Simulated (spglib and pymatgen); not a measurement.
An unreduced description of a crystal follows.

```
Tb4CdRh
1.0
    6.79614     0.00000     6.79614
    0.00000     6.79614    -6.79614
   13.59229    13.59229    13.59229
Cd Rh Tb
4 4 16
Cartesian
 16.69860  11.30552  16.58510
  3.10631   6.69637  -1.61632
 12.08946  13.49252   9.78896
 12.08946  11.30552  11.97596
  6.13304   3.66965   6.01955
  6.13304   7.53611   2.15309
  9.06272   3.66965   8.94923
 15.85887  14.33225  12.81569
  6.24940  10.34944   2.03674
  4.19981   5.60288   1.50827
 10.99596   8.18093  10.88246
  7.59789   9.00095   4.94535
 11.85499  15.79709   7.48439
  8.41791  12.39902   4.08632
  6.77786   5.60288   4.08632
  4.19981   3.02483   4.08632
 14.39403  11.53999  14.28053
 14.39403  15.79709  10.02343
  7.59789   6.46191   7.48439
 10.13692   9.00095   7.48439
  2.15023   3.55329  -0.66024
  6.24939   0.85631   6.13590
  2.15023   0.85631   2.03674
 10.99596  12.39902   6.66437
```

Problem. Find the space group, the conventional cell and the occupied Wyckoff positions.

Solution. Cubic, point group -43m, Pearson symbol cF96; the primitive cell holds 24 atoms. Sites, in one of the equivalent choices of origin:

Space group F-43m (No. 216); a = b = c = 13.592 Å, α = β = γ = 90.00°

| atom | site | symmetry | x | y | z |
|---|---|---|---|---|---|
| Tb | 16e | .3m | 0.3492 | 0.3492 | 0.3492 |
| Tb | 24g | 2.mm | 0.2500 | 0.2500 | 0.5632 |
| Tb | 24f | 2.mm | 0.0000 | 0.0000 | 0.1897 |
| Cd | 16e | .3m | 0.5805 | 0.5805 | 0.5805 |
| Rh | 16e | .3m | 0.1422 | 0.1422 | 0.1422 |

Coordinates from mp-568366 of the Materials Project (computed, not measured). (spglib and pymatgen; tolerance 0.01 Å.)
